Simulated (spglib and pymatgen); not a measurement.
An unreduced description of a crystal follows.

```cif
data_O8Pb4
_chemical_formula_sum 'O8 Pb4'
_space_group_name_H-M_alt 'P 1'
_space_group_IT_number 1
_cell_length_a 5.95461
_cell_length_b 7.80597
_cell_length_c 8.10136
_cell_angle_alpha 55.897
_cell_angle_beta 42.692
_cell_angle_gamma 40.286
loop_
_space_group_symop_operation_xyz
  'x, y, z'
loop_
_atom_site_label
_atom_site_type_symbol
_atom_site_fract_x
_atom_site_fract_y
_atom_site_fract_z
_atom_site_occupancy
O1 O 0.35947 0.57608 0.66916 1
O2 O 0.89333 0.54222 0.66916 1
O3 O 0.05051 0.57608 0.16916 1
O4 O 0.71501 0.07608 0.31362 1
O5 O 0.40605 0.07608 0.81362 1
O6 O 0.24887 0.04222 0.31362 1
O7 O 0.93991 0.04222 0.81362 1
O8 O 0.58437 0.54222 0.16916 1
Pb1 Pb 0.72100 0.30915 0.99139 1
Pb2 Pb 0.72100 0.80915 0.99139 1
Pb3 Pb 0.57838 0.30915 0.49139 1
Pb4 Pb 0.57838 0.80915 0.49139 1
```

Question: What is the symmetry of this crystal? Give space group, standard cell and sites.

Answer: Orthorhombic, point group mmm, Pearson symbol oP12; the primitive cell holds 12 atoms. Sites, in one of the equivalent choices of origin:

Space group Pbcn (No. 60); a = 5.047 Å, b = 5.955 Å, c = 5.493 Å, α = β = γ = 90.00°

| atom | site | symmetry | x | y | z |
|---|---|---|---|---|---|
| Pb | 4c | .2. | 0.0000 | 0.3213 | 0.2500 |
| O | 8d | 1 | 0.2669 | 0.0955 | 0.4278 |

The structure is the DFT-relaxed one (GGA, GGA+U or r2SCAN) of Materials Project entry mp-20633. Worked out with spglib and pymatgen to 0.01 Å.
